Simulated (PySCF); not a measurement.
Method: CAM-B3LYP-D3(BJ)/def2-TZVP in PySCF. Gas-phase values, no solvent. One relaxed conformer stands for a flexible species; it need not be the lowest. 

Reference species (SMILES): `CC(=O)CC#N` (neutral, multiplicity 1).

```
Quantity          Value
-------------  --------
HOMO           -9.46 eV
HOMO–LUMO gap   9.56 eV
```

Changed species: `O/C(=C/C#N)C`.

Q: What does the change do to the HOMO and HOMO–LUMO gap?

A: the HOMO rises by 0.97 eV, to -8.49 eV; the HOMO–LUMO gap falls by 0.71 eV, to 8.85 eV.
